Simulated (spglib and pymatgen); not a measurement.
This cell was written in a non-standard basis with a shifted origin.

```cif
data_Eu4Nb8O24
_chemical_formula_sum 'Eu4 Nb8 O24'
_space_group_name_H-M_alt 'P 1'
_space_group_IT_number 1
_cell_length_a 7.81055
_cell_length_b 5.57932
_cell_length_c 14.85526
_cell_angle_alpha 112.060
_cell_angle_beta 121.945
_cell_angle_gamma 90.000
loop_
_space_group_symop_operation_xyz
  'x, y, z'
loop_
_atom_site_label
_atom_site_type_symbol
_atom_site_fract_x
_atom_site_fract_y
_atom_site_fract_z
_atom_site_occupancy
Eu1 Eu 0.29155 0.39376 0.01889 1
Eu2 Eu 0.37475 0.47616 0.60129 1
Eu3 Eu 0.87475 0.55816 0.10129 1
Eu4 Eu 0.79155 0.47576 0.51889 1
Nb1 Nb 0.73625 0.14796 0.20369 1
Nb2 Nb 0.92015 0.79596 0.91749 1
Nb3 Nb 0.43005 0.80396 0.91649 1
Nb4 Nb 0.93005 0.86076 0.41649 1
Nb5 Nb 0.23625 0.09116 0.70369 1
Nb6 Nb 0.74615 0.08116 0.70269 1
Nb7 Nb 0.42015 0.87076 0.41749 1
Nb8 Nb 0.24615 0.15596 0.20269 1
O1 O 0.20385 0.99796 0.43379 1
O2 O 0.48185 0.16386 0.70639 1
O3 O 0.42655 0.13786 0.35099 1
O4 O 0.51935 0.72386 0.53399 1
O5 O 0.09425 0.72376 0.53429 1
O6 O 0.70385 0.70136 0.93379 1
O7 O 0.73975 0.81406 0.76919 1
O8 O 0.14695 0.77606 0.08619 1
O9 O 0.31875 0.39456 0.84989 1
O10 O 0.01935 0.17586 0.03399 1
O11 O 0.84755 0.55736 0.27029 1
O12 O 0.59425 0.17656 0.03429 1
O13 O 0.07205 0.22816 0.58589 1
O14 O 0.81875 0.13696 0.34989 1
O15 O 0.96245 0.95396 0.68639 1
O16 O 0.68445 0.78806 0.41379 1
O17 O 0.34755 0.81496 0.77029 1
O18 O 0.46245 0.25056 0.18639 1
O19 O 0.57205 0.77536 0.08589 1
O20 O 0.92655 0.39586 0.85099 1
O21 O 0.64695 0.22806 0.58619 1
O22 O 0.18445 0.87126 0.91379 1
O23 O 0.98185 0.08066 0.20639 1
O24 O 0.23975 0.55606 0.26919 1
```

**Question.** Find the space group, the conventional cell and the occupied Wyckoff positions.

**Answer.** Monoclinic, point group 2/m, Pearson symbol mP36; the primitive cell holds 36 atoms. Sites, in one of the equivalent choices of origin:

Space group P2₁/c (No. 14); a = 7.8105 Å, b = 5.5793 Å, c = 11.3037 Å, α = 90.00°, β = 90.25°, γ = 90.00°

```csv
atom,site,symmetry,x,y,z
Eu,4e,1,0.2504,0.4590,0.0412
Nb,4e,1,0.0095,0.9716,0.1436
Nb,4e,1,0.4796,0.4626,0.3574
O,4e,1,0.9631,0.2264,0.0258
O,4e,1,0.5377,0.2260,0.0261
O,4e,1,0.0542,0.6288,0.2102
O,4e,1,0.5525,0.1290,0.2909
O,4e,1,0.2524,0.0416,0.1463
O,4e,1,0.2470,0.3517,0.3737
```

Coordinates from mp-1201130 of the Materials Project (computed, not measured). Worked out with spglib and pymatgen to 0.01 Å.
